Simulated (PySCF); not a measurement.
C2H11FSi3.

```xyz
17

F     -2.0626     1.8909    -0.0029
C     -1.5080     0.6193     0.2724
Si    -2.3660    -0.6380    -0.8719
Si     0.3852     0.7666     0.0923
C      1.2127    -0.8762     0.5092
Si     3.1010    -0.8770     0.4388
H     -1.7471     0.3638     1.3230
H     -2.0274    -0.3352    -2.2903
H     -3.8415    -0.5645    -0.6846
H     -1.8862    -2.0108    -0.5331
H      0.8598     1.8427     1.0086
H      0.6933     1.1607    -1.3117
H      0.8412    -1.6504    -0.1848
H      0.9036    -1.1850     1.5237
H      3.5638    -0.4985    -0.9283
H      3.6521     0.1070     1.4158
H      3.6400    -2.2293     0.7681
```
Charge 0, spin multiplicity 1.

Geometry: B3LYP-D3(BJ)/def2-SVP. The structure was generated by enumeration; whether it is a known compound was not checked. One conformer was computed; it need not be the lowest.

These are PBE0/pcSseg-1 (PySCF) values and carry that method's errors. Non-relativistic, no solvent.

Question: Give the absolute GIAO shielding of each atom: isotropic value and principal components (ppm). (The exact figures need the calculation; the answer reports its results.)

Answer: 
```tsv
atom	σ(iso)	σ11	σ22	σ33	span
F1	466.4	441.9	449.3	507.9	65.9
C2	105.6	48.6	72.2	195.8	147.1
Si3	421.2	379.5	421.1	462.8	83.3
Si4	387.2	362.3	372.3	426.9	64.6
C5	198.5	191.8	199.6	204.0	12.2
Si6	419.9	393.4	398.1	468.2	74.8
H7	26.4	24.6	25.4	29.2	4.7
H8	27.3	24.1	26.1	31.6	7.5
H9	27.1	23.7	24.9	32.6	8.9
H10	27.4	23.6	27.1	31.5	7.9
H11	26.9	23.1	26.0	31.6	8.5
H12	27.1	23.8	26.3	31.2	7.4
H13	31.6	25.4	30.6	38.8	13.4
H14	31.6	26.0	30.1	38.8	12.9
H15	27.3	23.8	25.9	32.3	8.5
H16	27.4	23.8	25.7	32.5	8.6
H17	27.2	23.5	24.9	33.0	9.4
```
